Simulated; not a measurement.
# Transmission past a defect: armchair graphene nanoribbon (N = 4, H edges), N and N in place of neighbours C and C, part 2 of 5

Aim: how much does this defect scatter, and at which energies?

DFT PBE, plane waves, PAW; relaxation of a wire's period (the session's first sound run).

So far. Step 2 (Relaxing the period): The cell's length comes to 4.324 Å with spin left out.

### Step 3. Bands of the perfect wire

This step: DFT PBE, plane waves, PAW; channels and complex bands of a perfect wire.

At the relaxed period the Bloch states of the perfect wire are found at each energy: those that move forward count the open channels, and those that decay describe how a disturbance dies away inside the wire itself. An energy step of 0.05 eV is too coarse for the program's thermal average, and saves time.

File input.yaml:

```yaml
crystal:
  lattice:
    - [12.543, 0.0, 0.0]
    - [0.0, 7.0, 0.0]
    - [0.0, 0.0, 4.3239214797]
  atoms:
    - { symbol: C, position: [0.354757899, 0.5, 0.00825747] }
    - { symbol: C, position: [0.548978844, 0.5, 0.999325096] }
    - { symbol: C, position: [0.354757899, 0.5, 0.325075863] }
    - { symbol: C, position: [0.548978844, 0.5, 0.334008237] }
    - { symbol: H, position: [0.721727161, 0.5, 0.389700595] }
    - { symbol: H, position: [0.278237966, 0.5, 0.443632738] }
    - { symbol: C, position: [0.450986283, 0.5, 0.499325096] }
    - { symbol: C, position: [0.645207228, 0.5, 0.50825747] }
    - { symbol: C, position: [0.450986283, 0.5, 0.834008237] }
    - { symbol: C, position: [0.645207228, 0.5, 0.825075863] }
    - { symbol: H, position: [0.278237966, 0.5, 0.889700595] }
    - { symbol: H, position: [0.721727161, 0.5, 0.943632738] }
kpoints:
  mp_grid: { grid: [1, 1, 19] }
scf:
  occupations: { method: fermi_dirac, width: 0.05 }
hamiltonian:
  xc: pbe
output:
  transmission:
    e_range: [-1.5, 1.5]
    de: 0.05
    kmesh: [1, 1]
    reduced_basis: true
    leads: [[0, 0]]
basis:
  ecutwfc: "340 eV"
```

On the command line:

```bash
$ dft run input.yaml --threads 8 --pin off --max-ram 16384MiB --backend cpu --events-out ev --progress --plain --runs-dir out
```

Numbers of over 12 decimals in the logs are rounded to 6 here.

The log of the run:

```text
Warning: basis.ecutwfc = 340 eV is below the records' recommended 420 eV, and the density's cutoff is lower with it unless basis.ecutrho_ratio is high enough to keep the records' density cutoff: compare with a run at a higher cutoff
[...]
Crystal: 12 atoms, lattice volume = 379.645 Å³
Basis set: ecut = 340 eV, 5417 PW (Γ)
Bands: 30, of which v1, the nominal top of the filled ones, is band 18 counted from 1 (17 counted from 0)
Symmetry: 8 space group operations
[...]
k-points: 10 of 19
[...]
SCF iter   1: F=—  HF=-2070.469370 eV  |F-HF|=—  |Δ(HF+E_count)|=         —  Δρ=2.83e-3  dr2=4.79e-2  ethr=1.77e-3  ⟨swp⟩=6.4  Hψ=1631  notcnv=0  defer=16
[...]
SCF iter   6: F=-2070.464839 eV  HF=-2070.464839 eV  |F-HF|=1.64e-8  |Δ(HF+E_count)|=   1.94e-6  Δρ=3.74e-6  dr2=3.16e-8  ethr=2.78e-10  ⟨swp⟩=13.5  Hψ=1790  notcnv=0
SCF 1 converged in 6 iterations: F = -2070.464839 eV  dr2 = 3.16e-8
[...]
transmission: 5 of 30 steps passed
transmission: 10 of 30 steps passed
[...]
transmission: 30 of 30 steps passed
SCF converged after 6 iterations
Free energy (F): -2070.464839 eV
[...]
Internal energy: -2070.464839 eV  (E = F + TS)
E sigma→0 (E₀):  -2070.464839 eV
Fermi energy:    -1.614360 eV
[...]
--- Band table (eV; the first three rows and the last of 10) ---
  k-point 0: bands = [... 14 lower, -5.7490, -5.0872, -3.0160, -2.8574, -0.3943, -0.2800, 1.1237, 1.7328, ... 8 higher]
  k-point 1: bands = [... 14 lower, -5.7583, -5.1234, -3.1399, -2.8863, -0.2695, -0.2586, 1.1445, 1.7549, ... 8 higher]
  k-point 2: bands = [... 14 lower, -5.7964, -5.2282, -3.4511, -2.9710, -0.2353, 0.0881, 1.2070, 1.8203, ... 8 higher]
  k-point 9: bands = [... 14 lower, -6.7426, -6.4083, -4.7454, -4.5047, 0.9105, 1.1977, 2.8373, 3.1873, ... 8 higher]
--- Transmission ---
  basis      : 625 plane waves across, 5 finite elements along
  points     : 1, standing for a mesh of 1 x 1
  energies   : 61 from -1.500000 to 1.500000 eV about the Fermi level, 0.050000 eV apart; the leads are filled to 0.000000 eV, and channels, transmission and decay are at 0.000000 eV
  crystal 0  : C8H4, at the sites [0, 0], period 4.3239 Å: whole cells are its period
    offset         : up to 0.0000 Å between an atom of the period and one for which it stands
    channels       : 0.000000e0 a spin
    conductance    : none, the energies end too early or step too widely for 300 K: set another output.transmission.e_range or a lower de, or, where they end at an eighth of basis.ecutwfc, a higher one
    slowest decay  : 0.1662 /Å at (0.0000, 0.0000)
```

Run time: 13 s. Hardware: 8 threads of Arm Neoverse V2, shared host; peak memory 1.2 GiB.

Reading the cycles: dr2 is the Hartree energy of the density residual (eV), the measure of convergence; HF is the Harris–Foulkes estimate of the energy, which meets the free energy F at convergence.

Numbers from this step:

```yaml
channels_at_the_energy_nearest_the_fermi_level_one_spin: 0
slowest_decay_in_the_lead_at_the_energy_nearest_the_fermi_level: 0.1662 Å⁻¹
band_gap: 2.463 eV
```

Table of open channels of the lead, one spin by energy, zero at the Fermi level:

energy (eV), open channels of the lead, one spin and a bar:
```
    -1.50       2.00 ##############################
    -1.40       1.00 ###############
    -1.35       1.00 ###############
    -1.25       0.00 
    -1.20       0.00 
    -1.10       0.00 
    -1.00       0.00 
    -0.95       0.00 
    -0.85       0.00 
    -0.75       0.00 
    -0.70       0.00 
    -0.60       0.00 
    -0.55       0.00 
    -0.45       0.00 
    -0.35       0.00 
    -0.30       0.00 
    -0.20       0.00 
    -0.10       0.00 
    -0.05       0.00 
     0.00       0.00 
     0.05       0.00 
     0.10       0.00 
     0.20       0.00 
     0.30       0.00 
     0.35       0.00 
     0.45       0.00 
     0.55       0.00 
     0.60       0.00 
     0.70       0.00 
     0.75       0.00 
     0.85       0.00 
     0.95       0.00 
     1.00       0.00 
     1.10       0.00 
     1.20       0.00 
     1.25       1.00 ###############
     1.35       2.00 ##############################
     1.40       2.00 ##############################
     1.50       2.00 ##############################
```

The slowest values at each energy, most degenerate partners merged, listed up to 1.5 1/Å. Table of Im kz of the slowest decaying states by energy, zero at the Fermi level:

| energy (eV) | decay 1 (Å⁻¹) | decay 2 (Å⁻¹) | decay 3 (Å⁻¹) | decay 4 (Å⁻¹) |
| --- | --- | --- | --- | --- |
| -1.400 | 0.0250 | 0.466 | 0.484 | 0.556 |
| -1.200 | 0.0936 | 0.102 | 0.478 | 0.492 |
| -1.000 | 0.124 | 0.223 | 0.489 | 0.498 |
| -0.800 | 0.143 | 0.297 | 0.497 | 0.504 |
| -0.600 | 0.156 | 0.358 | 0.505 | 0.509 |
| -0.400 | 0.164 | 0.418 | 0.511 | 0.513 |
| -0.200 | 0.167 | 0.514 | 0.516 | 0.516 |
| 0.000 | 0.166 | 0.504 | 0.518 | 0.520 |
| 0.200 | 0.162 | 0.490 | 0.520 | 0.523 |
| 0.400 | 0.153 | 0.471 | 0.522 | 0.525 |
| 0.600 | 0.140 | 0.448 | 0.522 | 0.525 |
| 0.800 | 0.120 | 0.417 | 0.522 | 0.525 |
| 1.000 | 0.0893 | 0.377 | 0.521 | 0.523 |
| 1.200 | 0.0198 | 0.314 | 0.520 | 0.520 |
| 1.400 | 0.420 | 0.516 | 0.518 | 0.563 |

By hand: a barrier of this wire, of length L, would pass T ∝ exp(−2κL) at this energy; with κ = 0.166 Å⁻¹ one decade takes ln 10 / (2κ) = 6.93 Å.

At the computed energy nearest the Fermi level there are 0 channels a spin; the gap is 2.46 eV.

(Continued in part 3 of 5.)

[Logs are printed without paths, hosts, clocks, repeated set-up lines and the standing remarks that a program may print on its own settings, such as how far it seeks lower states.]

[Hosts, paths, dates, database ids (printed as entryN), source tags and the programs' standing remarks are cut or masked in the printed files.]
